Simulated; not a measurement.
Reaction (SMILES): [CH3][Ge]([CH3])([CH3])[F] [fluoro(trimethyl)germane] + 4 [H][H] (H2) -> 3 C (CH4) + F (HF) + [GeH4] (GeH4)
Structures are relaxed separately at B3LYP-D3(BJ)/def2-TZVP.

Quantity: energy of full hydrogenation (electronic energy difference), in eV. Cores are frozen in the correlated levels unless marked. Spin-orbit coupling is left out. The frozen core is the preceding noble-gas configuration, with the filled d and f shells of earlier blocks. Non-relativistic. CBS marks a two-point X^-3 extrapolation of the correlation energy; Hartree-Fock from the larger set.

CCSD(T)/CBS(cc-pVTZ,cc-pVQZ) gives -0.40 eV.

**Question.** Another calculation gave -0.65 eV. Which level was it?
(A) SVWN5/def2-TZVPD
(B) PBE0/def2-TZVPD
(C) PBE-QIDH/def2-TZVPD
(D) BHLYP/def2-TZVPD

**Answer.** A, SVWN5/def2-TZVPD. The others give -0.91 (BHLYP), -0.53 (PBE-QIDH), -0.76 (PBE0) eV.
